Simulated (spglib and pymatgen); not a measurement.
A powder of KZn$_{2}$BCl$_{2}$O$_{3}$ is trigonal.

Simulated powder pattern, Mo Kα, λ = 0.71073 Å (kinematic, ideal powder, no thermal factors, no anomalous dispersion; the 18 strongest lines at most, above 1 %, up to 2θ = 45°):

```
2θ (°)  I/Imax (%)
------  ----------
4.49           100
8.99            38
9.53            16
9.87            63
11.16           72
12.04           31
16.33           78
17.75           44
19.05           28
19.12           17
21.75           17
24.21           14
25.19           15
25.24           14
28.02           23
28.48           20
29.34           16
30.17           16
```

Problem. Index the lines and give the lattice centring and cell parameters.

Solution. Centring R, a = b = 5.0044 Å, c = 27.1936 Å, α = β = 90.00°, γ = 120.00°. Lines: 4.49° (0003), 8.99° (0006), 9.53° (1 0 -1 1), 9.87° (0 1 -1 2), 11.16° (1 0 -1 4), 12.04° (0 1 -1 5), 16.33° (1 1 -2 0), 17.75° (1 0 -1 10), 19.05° (0 1 -1 11), 19.12° (2 0 -2 2), 21.75° (1 0 -1 13), 24.21° (0 2 -2 10), 25.19° (2 0 -2 11), 25.24° (1 2 -3 2), 28.02° (1 1 -2 15), 28.48° (3 0 -3 0), 29.34° (2 1 -3 10), 30.17° (1 2 -3 11). The structure behind the pattern has space group R32, hexagonal axes (No. 155); the lines alone need not fix it.

The structure is the DFT-relaxed one (GGA, GGA+U or r2SCAN) of Materials Project entry mp-1078186. By spglib and pymatgen, symprec 0.01 Å.
